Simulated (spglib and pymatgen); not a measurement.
**K$_{4}$Cu$_{4}$Cl$_{10}$O: a form to analyse**

Space group C2/c (No. 15); a = 14.6631 Å, b = 14.8872 Å, c = 8.9124 Å, α = 90.00°, β = 104.03°, γ = 90.00°

```tsv
atom	site	symmetry	x	y	z
K	8f	1	0.1303	0.4238	0.1328
K	8f	1	0.1591	0.1292	0.3768
Cu	8f	1	0.4082	0.3587	0.1160
Cu	8f	1	0.0615	0.7062	0.1314
Cl	8f	1	0.2047	0.0603	0.0416
Cl	4e	2	0.0000	0.0209	0.7500
Cl	8f	1	0.3044	0.2947	0.2748
Cl	8f	1	0.1218	0.3838	0.4781
Cl	8f	1	0.0504	0.2246	0.0828
Cl	4e	2	0.0000	0.5847	0.2500
O	4e	2	0.0000	0.2172	0.7500
```

Primitive lattice vectors (Å):
```
 7.3315  -7.4436   0.0000
 7.3315   7.4436   0.0000
-2.1599   0.0000   8.6467
```

Task: Compute the reciprocal basis b1, b2, b3 (a_i·b_j = 2π δ_ij).

Result: rows in 1/Å:
```
 0.4285  -0.4221   0.1070
 0.4285   0.4221   0.1070
 0.0000   0.0000   0.7267
```

Zone volume 0.2628 Å⁻³.

Task: Reduce the Γ-centred 4×4×4 Monkhorst–Pack mesh by symmetry and time reversal: how many points are left?

Result: 24 of 64.

Coordinates from mp-561512 of the Materials Project (computed, not measured). Analysis: spglib and pymatgen, 0.01 Å.
